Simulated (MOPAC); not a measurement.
A run for MOPAC: PM3 on FIMg (SMILES [F][Mg][I]), a point of a bond scan (R = 3.798 Å).

```
PM3 1SCF PRECISE CHARGE=0 THREADS=1
FIMg

Mg    -0.00000000 1    -0.00000000 1    -1.60062692 1
F     -0.00000000 1    -0.00000000 1    -3.35143998 1
I      0.00000000 1     0.00000000 1     2.19759127 1
```

It printed:

```
*******************************************************************************
 **                                                                           **
 **                              MOPAC v23.2.5                                **
 **                                                                           **
 *******************************************************************************
 ** MOPAC's Digital Object Identifier: https://doi.org/10.5281/zenodo.6511958 **
 **                                                                           **
 ** Please cite the open-source release paper for use of this MOPAC version:  **
 ** J. E. Moussa and J. J. P. Stewart (2026)                                  **
 ** MOPAC: An open-source semiempirical molecular orbital program             **
 ** J. Open Source Softw., 11(119), 8025, https://doi.org/10.21105/joss.08025 **
 *******************************************************************************

                              PM3 CALCULATION RESULTS

 *******************************************************************************
 *  PM3        - The PM3 Hamiltonian to be used
 *
 *
 *
 *                 CHARGE ON SYSTEM = 0
 *
 *
 *
 *  PRECISE    - TIGHTER CRITERIA TO BE USED
 *  1SCF       - DO 1 SCF AND THEN STOP
 *  THREADS=1  - MULTI-THREADING NOT USED
 *  T=         - A TIME OF 172800.0 SECONDS REQUESTED
 *  DUMP=N     - RESTART FILE WRITTEN EVERY 7200.0 SECONDS REQUESTED
 *******************************************************************************
PM3 1SCF PRECISE CHARGE=0 THREADS=1
 FIMg

   ATOM   CHEMICAL          X               Y               Z
  NUMBER   SYMBOL      (ANGSTROMS)     (ANGSTROMS)     (ANGSTROMS)

     1      Mg         -0.00000000  *  -0.00000000  *  -1.60062692  *
     2       F         -0.00000000  *  -0.00000000  *  -3.35143998  *
     3       I          0.00000000  *   0.00000000  *   2.19759127  *



          CARTESIAN COORDINATES

    NO.       ATOM           X           Y           Z

     1        Mg         -0.0000     -0.0000     -1.6006
     2         F         -0.0000     -0.0000     -3.3514
     3         I          0.0000      0.0000      2.1976

  F: (PM3): J. J. P. STEWART, J. COMP. CHEM. 10, 209 (1989).
 Mg: (PM3): J. J. P. STEWART, J. COMP. CHEM. 12, 320-341 (1991).
  I: (PM3): J. J. P. STEWART, J. COMP. CHEM. 10, 209 (1989).

           Empirical Formula: Mg F I  =     3 atoms



      MOLECULAR POINT GROUP   :   C*v


      RHF CALCULATION, NO. OF DOUBLY OCCUPIED LEVELS = 8


 -------------------------------------------------------------------------------
 PM3 1SCF PRECISE CHARGE=0 THREADS=1
 FIMg



     1SCF WAS SPECIFIED, SO BFGS WAS NOT USED
     SCF FIELD WAS ACHIEVED


                              PM3 CALCULATION
                                                       MOPAC v23.2.5 Linux




          FINAL HEAT OF FORMATION =        -61.89914 KCAL/MOL =    -258.98599 KJ/MOL


          COSMO AREA              =        121.15 SQUARE ANGSTROMS
          COSMO VOLUME            =        101.12 CUBIC ANGSTROMS

          IONIZATION POTENTIAL    =          8.120936 EV
          HOMO LUMO ENERGIES (EV) =         -8.121 -3.609
          NO. OF FILLED LEVELS    =          8
          MOLECULAR WEIGHT        =        170.2079         POINT GROUP:  C*v

          MOLECULAR DIMENSIONS (Angstroms)

            Atom       Atom       Distance
            I     3    F     2     5.54903
            I     3    F     2     0.00000
           Mg     1    F     2     0.00000


          SCF CALCULATIONS        =          1





   ATOM   CHEMICAL          X               Y               Z
  NUMBER   SYMBOL      (ANGSTROMS)     (ANGSTROMS)     (ANGSTROMS)

     1      Mg         -0.00000000  *  -0.00000000  *  -1.60062692  *
     2       F         -0.00000000  *  -0.00000000  *  -3.35143998  *
     3       I          0.00000000  *   0.00000000  *   2.19759127  *

                             CARTESIAN COORDINATES

   1   Mg       -0.000000000    -0.000000000    -1.600626920
   2    F       -0.000000000    -0.000000000    -3.351439980
   3    I        0.000000000     0.000000000     2.197591270


           Empirical Formula: Mg F I  =     3 atoms



      MOLECULAR POINT GROUP   :   C*v


                  EIGENVALUES
 -19.57960 -15.69356 -15.37132 -15.37132 -14.15181 -14.03753 -14.03753  -8.12094
  -3.60895  -2.29194  -2.29194   0.15933


              NET ATOMIC CHARGES AND DIPOLE CONTRIBUTIONS

  ATOM NO.   TYPE          CHARGE      No. of ELECS.   s-Pop       p-Pop
    1         Mg           0.679995        1.3200     0.64122     0.67878
    2          F          -0.319004        7.3190     1.70320     5.61580
    3          I          -0.360991        7.3610     1.37202     5.98897
 DIPOLE           X         Y         Z       TOTAL
 POINT-CHG.     0.000     0.000    -3.903     3.903
 HYBRID         0.000     0.000     0.059     0.059
 SUM            0.000     0.000    -3.844     3.844


          ATOMIC ORBITAL ELECTRON POPULATIONS

     Atom    s        px        py        pz
    1 Mg   0.64122   0.07558   0.07558   0.52762
    2  F   1.70320   1.92446   1.92446   1.76689
    3  I   1.37202   1.99996   1.99996   1.98905

 **********************
 *                    *
 * JOB ENDED NORMALLY *
 *                    *
 **********************




 == MOPAC DONE ==
```

The run finished.

Cost: very roughly 0.03 core-seconds.
